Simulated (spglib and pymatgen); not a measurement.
**CaAl$_{2}$SiO$_{6}$ structure problem**

An unreduced description of a crystal follows.

```cif
data_Al4Ca2O12Si2
_chemical_formula_sum 'Al4 Ca2 O12 Si2'
_space_group_name_H-M_alt 'P 1'
_space_group_IT_number 1
_cell_length_a 8.72147
_cell_length_b 10.22491
_cell_length_c 7.53336
_cell_angle_alpha 39.625
_cell_angle_beta 125.370
_cell_angle_gamma 148.535
loop_
_space_group_symop_operation_xyz
  'x, y, z'
loop_
_atom_site_label
_atom_site_type_symbol
_atom_site_fract_x
_atom_site_fract_y
_atom_site_fract_z
_atom_site_occupancy
Al1 Al 0.79786 0.74427 0.71841 1
Al2 Al 0.66386 0.13567 0.28841 1
Al3 Al 0.15066 0.52707 0.85841 1
Al4 Al 0.98206 0.63567 0.28841 1
Ca1 Ca 0.26186 0.13567 0.28841 1
Ca2 Ca 0.38406 0.63567 0.28841 1
O1 O 0.00246 0.46327 0.03221 1
O2 O 0.19206 0.12507 0.57541 1
O3 O 0.92626 0.14627 0.00141 1
O4 O 0.71456 0.60607 0.58161 1
O5 O 0.64466 0.30507 0.56521 1
O6 O 0.48056 0.66527 0.99521 1
O7 O 0.72396 0.46447 0.09721 1
O8 O 0.38696 0.98037 0.06221 1
O9 O 0.60346 0.80807 0.54461 1
O10 O 0.25756 0.80687 0.47961 1
O11 O 0.02906 0.96627 0.01161 1
O12 O 0.92376 0.29097 0.51461 1
Si1 Si 0.84436 0.02077 0.86941 1
Si2 Si 0.49316 0.25057 0.70741 1
```

What is the symmetry of this crystal? Give space group, standard cell and sites.

Monoclinic, point group 2, Pearson symbol mS40; the primitive cell holds 20 atoms. Sites, in one of the equivalent choices of origin:

Space group C2 (No. 5); a = 9.7211 Å, b = 8.7215 Å, c = 5.3371 Å, α = γ = 90.00°, β = 106.08°

| atom | site | symmetry | x | y | z |
|---|---|---|---|---|---|
| Ca | 2a | 2 | 0.0000 | 0.6887 | 0.0000 |
| Ca | 2b | 2 | 0.5000 | 0.8109 | 0.5000 |
| Al | 4c | 1 | 0.2150 | 0.4011 | 0.0386 |
| Al | 2a | 2 | 0.0000 | 0.0907 | 0.0000 |
| Al | 2b | 2 | 0.5000 | 0.4089 | 0.5000 |
| Si | 4c | 1 | 0.2905 | 0.0956 | 0.4661 |
| O | 4c | 1 | 0.4044 | 0.4176 | 0.1376 |
| O | 4c | 1 | 0.3719 | 0.7298 | 0.0714 |
| O | 4c | 1 | 0.1435 | 0.4860 | 0.2764 |
| O | 4c | 1 | 0.1131 | 0.0822 | 0.3815 |
| O | 4c | 1 | 0.3616 | 0.2637 | 0.5538 |
| O | 4c | 1 | 0.3534 | 0.0244 | 0.2364 |

Coordinates from mp-1019586 of the Materials Project (computed, not measured). Analysis: spglib and pymatgen, 0.01 Å.
